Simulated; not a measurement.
# SnSe2 (1T monolayer): G0W0 under other settings

A base run on SnSe2 (1T monolayer), then changed inputs.

Calculated with an electronic-structure code; G0W0 on PBE, plane waves, PAW; PAW set soft_1.

### Step 1. The structure

The cell holds 3 atoms: 1 Sn and 2 Se. Its edges and angles: a = 3.869 Å, b = 3.869 Å, c = 29.600 Å, α = 90.0°, β = 90.0°, γ = 120.0°. Vacuum lies along c.

Coordinates:

```cif
data_structure
_symmetry_space_group_name_H-M 'P 1'
_symmetry_Int_Tables_number 1
_cell_length_a 3.8693
_cell_length_b 3.8693
_cell_length_c 29.6000
_cell_angle_alpha 90.000
_cell_angle_beta 90.000
_cell_angle_gamma 120.000
_cell_volume 383.79
loop_
_atom_site_label
_atom_site_type_symbol
_atom_site_fract_x
_atom_site_fract_y
_atom_site_fract_z
_atom_site_occupancy
Sn1 Sn 0.00000 0.00000 0.50000 1
Se2 Se 0.33333 0.66667 0.55386 1
Se3 Se 0.66667 0.33333 0.44614 1
```

The structure was relaxed with PBE. The runs that relaxed it are not among those shown. The Coulomb interaction is cut off across the vacuum.

### Step 2. The base run: 6×6×1 mesh, 345 empty bands, screening to 54 eV, PAW set soft_1 files

Now the one-shot GW correction: screening in the RPA, then the self-energy of the levels asked for. This step takes PAW set soft_1 files.

Input file input.yaml:

```yaml
crystal:
  lattice:
    - [3.8693422625, 0.0, 0.0]
    - [-1.9346711312, 3.3509486952, 0.0]
    - [0.0, 0.0, 29.6]
  atoms:
    - { symbol: Sn, position: [0.0, 0.0, 0.5] }
    - { symbol: Se, position: [0.3333333333, 0.6666666667, 0.553855976] }
    - { symbol: Se, position: [0.6666666667, 0.3333333333, 0.446144024] }
  periodic: [true, true, false]
kpoints:
  mp_grid: { grid: [6, 6, 1] }
hamiltonian:
  xc: pbe
  pseudopotentials: { kind: paw, paw: { folder: soft_1 } }
scf:
  occupations: { method: fixed }
gw:
  n_empty_bands: 345
  ecut_chi: 54.0
  qp_bands: [v2, c2]
  qp_kpoints: band_edges
  screening: { model: contour_deformation }
```

On the command line:

```console
dft run input.yaml --threads 4 --pin off --max-ram 17510MiB --backend cpu --events-out ev --progress --plain --runs-dir out
```

Numbers of over 12 decimals in the logs are rounded to 6 here.

Log:

```text
Engine: dft, aarch64-unknown-linux-gnu
Pseudopotentials: kind: paw
Pseudopotential: Sn, paw, valence charge 14, recommended cutoff 420 eV (normal), soft_1/Sn.paw
Pseudopotential: Se, paw, valence charge 16, recommended cutoff 420 eV (normal), soft_1/Se.paw
Functional definition: PBE
  parameter kappa = 0.804
  parameter beta = 0.066725
  exchange = pbe_x(kappa = kappa, mu = beta*pi^2/3)
  correlation = pbe_c(beta = beta)
Crystal: 3 atoms, lattice volume = 383.793 Å³
Basis set: ecut = 420 eV, 7587 PW (Γ)
Bands: 28, of which v1, the nominal top of the filled ones, is band 23 counted from 1 (22 counted from 0)
Symmetry: 12 space group operations
Space group: P-3m1 (ITA 164), of the structure as read, at distance tolerance 7.3e-5 Å
k-points: 7 of 36
Non-local potential: Sn, projectors of the file, l = 0: 2, l = 1: 2, l = 2: 2, l = 3: 1
Non-local potential: Se, projectors of the file, l = 0: 2, l = 1: 2, l = 2: 3, l = 3: 1
PAW form: soft (Blöchl's): semilocal exchange-correlation on the pseudo side does not see the compensation charge
PAW one-centre angular grid: Sn, 590 points (default); XC on 64 Gauss nodes
PAW one-centre angular grid: Se, 590 points (default); XC on 64 Gauss nodes
Initial density: superposition of atomic densities (neutral atoms: chi_scale 0, normalization atom)
Initial wavefunctions: pseudopotential atomic-orbital guess
Functional: x = pbe(κ = 0.804, μ = 0.219515), c = pbe(β = 0.066725)
iter 1 solved again at ethr=2.31e-3 eV; its pass at ethr=3.10e-3 eV (dr2=1.06e0 eV) is discarded
SCF iter   1: F=—  HF=-16963.759283 eV  |F-HF|=—  |Δ(HF+E_count)|=         —  Δρ=1.35e-2  dr2=1.07e0  ethr=2.31e-3  ⟨swp⟩=1.6  Hψ=1071  notcnv=0  defer=19
preconditioner: auto → Resta (q_TF=auto, 1.916 Å⁻¹)  ε∞=1.4  [insulator: Δε(μ)=1.103 eV  Ē_g=15.675 eV  n_scr=36 (ndim 8)  ℏωp=9.7 eV  f_vac=0.764  ε∞_Penn≈1.4  vacuum switching on, ρ_ref=1.8e-2 e/Å³]
SCF iter   2: F=—  HF=-16963.494763 eV  |F-HF|=—  |Δ(HF+E_count)|=   2.65e-1  Δρ=5.88e-3  dr2=1.63e-1  ethr=2.31e-3  ⟨swp⟩=4.1  Hψ=339  notcnv=0  defer=20
SCF iter   3: F=—  HF=-16963.475096 eV  |F-HF|=—  |Δ(HF+E_count)|=   1.97e-2  Δρ=3.13e-3  dr2=3.83e-2  ethr=3.54e-4  ⟨swp⟩=4.1  Hψ=415  notcnv=0  defer=20
SCF iter   4: F=—  HF=-16963.471931 eV  |F-HF|=—  |Δ(HF+E_count)|=   3.16e-3  Δρ=9.20e-4  dr2=2.54e-3  ethr=8.32e-5  ⟨swp⟩=3.4  Hψ=293  notcnv=0  defer=20
SCF iter   5: F=—  HF=-16963.472232 eV  |F-HF|=—  |Δ(HF+E_count)|=   3.01e-4  Δρ=1.43e-4  dr2=6.35e-5  ethr=5.52e-6  ⟨swp⟩=3.1  Hψ=316  notcnv=0  defer=20
SCF iter   6: F=—  HF=-16963.472255 eV  |F-HF|=—  |Δ(HF+E_count)|=   2.27e-5  Δρ=4.53e-5  dr2=6.12e-6  ethr=1.38e-7  ⟨swp⟩=3.7  Hψ=419  notcnv=0  defer=20
[...]
G₀W₀ screening: q 1/7
[... further progress lines ...]
SCF converged after 8 iterations
Free energy (F): -16963.472259 eV
Harris-Foulkes:  -16963.472259 eV  (|F-HF|=3.43e-9)
Internal energy: -16963.472259 eV  (E = F + TS)
E sigma→0 (E₀):  -16963.472259 eV
Fermi energy:    -6.053636 eV
--- Per-component energies (eV) ---
  E_band       = -1499.411800
  E_kinetic    = 388.375936
  E_local      = -91698.692711  (includes V_loc(G=0)·N_el)
  E_nonlocal   = -563.660673
  E_hartree    = 45668.507760
  E_xc         = -294.644018
  E_vxc        = -259.219297  (∫ρ·V_xc dr)
  E_paw        = -8631.812264  (= ΣΔE_a)
  E_vpaw       = -703.240088  (= ΣTr[D̂ρ^β])
  E_aug_tail   = -0.000464  (compensation charges beyond the density's cutoff)
  E_ewald      = 38168.454174
  E_smearing   = -0.000000  (= −TS)
  E_closure    = 0.000000  (closes the sum)
  Σ components = -16963.472259   (vs F -16963.472259, Δ=0.00e0)
--- Band table (eV; the first three rows and the last of 7) ---
  k-point 0: bands = [... 19 lower, -6.5087, -6.5087, -6.1288, -6.1288, -4.5443, -2.9965, -1.4760, -1.4760, ... 1 higher]
  k-point 1: bands = [... 19 lower, -7.2331, -7.1500, -6.9102, -6.0536, -3.8871, -2.2294, -1.1712 (-1.1712°), -0.9488, ... 1 higher]
  k-point 2: bands = [... 19 lower, -8.1857, -7.9028, -6.7109, -6.2434, -4.7569, -1.8891, -0.6100, -0.3855, ... 1 higher]
  k-point 6: bands = [... 19 lower, -9.5528, -9.1768, -6.8238, -6.8238, -4.2367, -0.7720, -0.7720, 0.4898, ... 1 higher]
  ° read free of the cell's end (the report's vacuum.weakly_bound_levels)
--- G₀W₀: contour deformation, 7 samples at zero and on the imaginary axis and 3 off it, 36 q-points, 345 empty bands' worth ---
  eigenvalues of the whole cell's RPA ε∞ on this k-mesh (on a slab, of 1 + 4πα/V) = 1.1714, 3.3209, 3.3209; static W/v taken at q = 0 is 0.507598
  bands read: the sum over 368 bands ends inside a degenerate multiplet in 2 slots, whose members it reads at an even weight; the widest, k=0: bands 368 to 369 (counted from 1) at 1/2 each
  gw.qp_kpoints: band_edges: 7 of 7 stored k-points solved, in 1 pass; an edge of the gap read off the rows below is read off those points alone
    ik  band        ε_KS         Σx   Σc(E_QP)       V_xc       Z   E_QP_lin       E_QP  E_QP is
     0    22     -6.1288   -17.3897     1.6791   -15.4002  0.7104    -6.4430    -6.4392  root
     0    23     -6.1288   -17.3897     1.6791   -15.4002  0.7104    -6.4430    -6.4392  root
     0    24     -4.5443   -11.2038    -2.5319   -14.3798  0.7498    -3.8892    -3.9003  root
     0    25     -2.9965    -8.1184    -3.5002   -12.1861  0.7609    -2.4181    -2.4290  root
     1    22     -6.9102   -16.4361     2.2440   -13.7327  0.6910    -7.3820    -7.3696  root
     1    23     -6.0536   -17.3825     1.6917   -15.3743  0.7124    -6.3738    -6.3701  root
     1    24     -3.8871   -11.8700    -2.8215   -15.4052  0.7282    -3.1502    -3.1735  root
     1    25     -2.2294    -7.8081    -3.5237   -11.9048  0.7620    -1.6474    -1.6565  root
[...]
6    22     -6.8238   -16.7904     2.1542   -14.2172  0.6903    -7.2549    -7.2428  root
     6    23     -6.8238   -16.7904     2.1542   -14.2172  0.6903    -7.2549    -7.2428  root
     6    24     -4.2367   -11.1257    -2.8645   -14.6799  0.7250    -3.5263    -3.5469  root
     6    25     -0.7720    -7.8992    -3.8507   -12.3727  0.7349    -0.1275    -0.1493  root
```

Elapsed: 1.9 min, on 4 threads of Arm Neoverse V1, shared host; peak memory 2.5 GiB; 7 min of CPU time.

This step gave:

```
bands summed                                 : 368
plane waves in the screening matrix          : 341
q-points in the mesh                         : 36
G0W0 gap on the mesh                         : 1.698 eV
k of the valence top                         : 0, 0.1667, 0
k of the conduction bottom                   : 0, -0.5, 0
starting gap on the mesh                     : 0.7977 eV
Z at the valence top                         : 0.7124
Z at the conduction bottom                   : 0.7400
least direct G0W0 gap on the computed points : 2.040 eV
```

The gap on the mesh goes from 0.80 eV to 1.70 eV, a correction of +0.90 eV. Between the two edge states, bare exchange in place of the xc potential would open the gap by 5.09 eV, and correlation takes back 4.19 eV.

### Step 3. Variant: frequency model

input.yaml, as its differences from that of step 2:

```diff
@@ -22,2 +22,2 @@
   qp_kpoints: band_edges
-  screening: { model: contour_deformation }
+  screening: { model: godby_needs }
```

Log:

```text
[...]
Crystal: 3 atoms, lattice volume = 383.793 Å³
Basis set: ecut = 420 eV, 7587 PW (Γ)
Bands: 28, of which v1, the nominal top of the filled ones, is band 23 counted from 1 (22 counted from 0)
[... 1 set-up line left out ...]
[...]
k-points: 7 of 36
[...]
SCF iter   8: F=-16963.472259 eV  HF=-16963.472259 eV  |F-HF|=3.43e-9  |Δ(HF+E_count)|=   3.20e-7  Δρ=1.45e-6  dr2=7.31e-9  ethr=2.17e-10  ⟨swp⟩=20.4  Hψ=1188  notcnv=0
SCF 1 converged in 8 iterations: F = -16963.472259 eV  dr2 = 7.31e-9
[...]
NSCF: frozen V_eff on 7 k-points
G₀W₀ screening: q 1/7
[... further progress lines ...]
SCF converged after 8 iterations
Free energy (F): -16963.472259 eV
[...]
Internal energy: -16963.472259 eV  (E = F + TS)
E sigma→0 (E₀):  -16963.472259 eV
Fermi energy:    -6.053636 eV
[...]
--- Band table (eV; the first three rows and the last of 7) ---
  k-point 0: bands = [... 19 lower, -6.5087, -6.5087, -6.1288, -6.1288, -4.5443, -2.9965, -1.4760, -1.4760, ... 1 higher]
  k-point 1: bands = [... 19 lower, -7.2331, -7.1500, -6.9102, -6.0536, -3.8871, -2.2294, -1.1712 (-1.1712°), -0.9488, ... 1 higher]
  k-point 2: bands = [... 19 lower, -8.1857, -7.9028, -6.7109, -6.2434, -4.7569, -1.8891, -0.6100, -0.3855, ... 1 higher]
  k-point 6: bands = [... 19 lower, -9.5528, -9.1768, -6.8238, -6.8238, -4.2367, -0.7720, -0.7720, 0.4898, ... 1 higher]
  ° read free of the cell's end (the report's vacuum.weakly_bound_levels)
--- G₀W₀: ω_p = 31.6222 eV, 36 q-points, 345 empty bands' worth ---
[...]
GN-PPA: 1849240/4261333 pairs with Re ω̃² < 0 across q-mesh
[...]
0    22     -6.1288   -17.3897     1.6459   -15.4002  0.7719    -6.4734    -6.4725  root
     0    23     -6.1288   -17.3897     1.6459   -15.4002  0.7719    -6.4734    -6.4725  root
     0    24     -4.5443   -11.2038    -2.4667   -14.3798  0.7950    -3.8345    -3.8351  root
     0    25     -2.9965    -8.1184    -3.5244   -12.1861  0.8054    -2.4480    -2.4532  root
     1    22     -6.9102   -16.4361     2.1383   -13.7327  0.7683    -7.4780    -7.4754  root
     1    23     -6.0536   -17.3825     1.6625   -15.3743  0.7709    -6.4004    -6.3993  root
     1    24     -3.8871   -11.8700    -2.7049   -15.4052  0.7853    -3.0512    -3.0568  root
     1    25     -2.2294    -7.8081    -3.5287   -11.9048  0.8037    -1.6589    -1.6615  root
[...]
6    22     -6.8238   -16.7904     2.0542   -14.2172  0.7672    -7.3447    -7.3428  root
     6    23     -6.8238   -16.7904     2.0542   -14.2172  0.7672    -7.3447    -7.3428  root
     6    24     -4.2367   -11.1257    -2.7588   -14.6799  0.7830    -3.4362    -3.4413  root
     6    25     -0.7720    -7.8992    -3.8058   -12.3727  0.7889    -0.1002    -0.1043  root
```

Elapsed: 2 min, on 4 threads; peak memory 2.5 GiB.

The G0W0 gap on the mesh is 1.771 eV.

Against the base:

| setting | base | variant |
| --- | --- | --- |
| frequency model | contour deformation | plasmon pole |

| quantity | variant | base |
| --- | --- | --- |
| starting gap on the mesh | 0.798 | 0.798 |
| G0W0 gap on the mesh | 1.771 | 1.698 |
| least direct G0W0 gap on the computed points | 2.137 | 2.040 |
| Z at the valence top | 0.771 | 0.712 |
| Z at the conduction bottom | 0.790 | 0.740 |

### Step 4. Results

```yaml
base: 1.70 eV, 1.9 min
frequency_model: 1.77 eV, 2 min
```

**Reading.** Frequency model: the gap moves by +0.07 eV. All runs here use a coarse mesh and modest cutoffs; they test settings and are not final values. The mesh in the plane is coarse for a sheet; gap and any exciton binding can still move on denser ones. The many-body steps are scalar-relativistic: spin-orbit coupling is not in them.

[Paths, hosts, dates, memory and timing lines, banners, echoed tables and standing remarks are left out of the program output.]

[Logs are printed without paths, hosts, clocks, repeated set-up lines and the standing remarks that a program may print on its own settings, such as how far it seeks lower states.]

[Runs of the session that timed out or met a known fault of the program may be left out.]

[Cells called generated may have been cut or substituted from an entry of the Crystallography Open Database or the Materials Project.]

[Hosts, paths, dates, database ids (printed as entryN), source tags and the programs' standing remarks are cut or masked in the printed files.]
